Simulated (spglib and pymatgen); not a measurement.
# NbRh₃ in Pm-3m

Space group Pm-3m (No. 221); a = 3.8789 Å, b = 3.8789 Å, c = 3.8789 Å, α = 90.00°, β = 90.00°, γ = 90.00°

```csv
atom,site,symmetry,x,y,z
Nb,1a,m-3m,0.0000,0.0000,0.0000
Rh,3c,4/mm.m,0.0000,0.5000,0.5000
```

Task: List all atoms of the conventional cell.

Result: 4 atoms, in fractional coordinates:

```tsv
atom	x	y	z
Nb	0.0000	0.0000	0.0000
Rh	0.0000	0.5000	0.5000
Rh	0.5000	0.0000	0.5000
Rh	0.5000	0.5000	0.0000
```

Coordinates from mp-2449 of the Materials Project (computed, not measured). Analysis: spglib and pymatgen, 0.01 Å.
